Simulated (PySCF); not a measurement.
Si(H)(F)(vinyl)(NH2) (C₂H₆FNSi), SMILES C=C[SiH](N)F. Heavy atoms are numbered as in [SiH:1]([NH2:2])([F:3])[CH:4]=[CH2:5]. Hydrogens are named by the atom that carries them.

The structure is a stationary point at ωB97X-D3(BJ)/def2-SVP. The structure was generated by enumeration, and PubChem lists no compound with its InChIKey, so it may never have been made. One conformer was computed; it need not be the lowest.

Computed with PBE/def2-TZVP (PySCF).

ESP charges are fitted to the potential on shells at 1.4 to 2.0 van der Waals radii. Atomic charges (e), one atom of each kind:

```csv
atom,Löwdin,ESP fit,Mulliken
Si1 (SiH),0.06,0.73,0.57
N2 (NH2),-0.23,-1.06,-0.58
F3,-0.01,-0.30,-0.30
C4 (CH),-0.30,-0.24,-0.24
C5 (CH2),-0.20,-0.34,-0.23
H on Si1,-0.04,-0.11,-0.06
H on N2,0.16,0.41,0.23
H on C4,0.14,0.15,0.11
H on C5,0.13,0.18,0.14
```

Computed Mayer and Wiberg (Löwdin basis) orders of the bonds:
| bond | Mayer | Wiberg |
|---|---|---|
| Si1–N2 | 1.22 | 1.58 |
| Si1–F3 | 1.10 | 1.66 |
| Si1–C4 | 1.00 | 1.10 |
| C4–C5 | 1.93 | 2.21 |
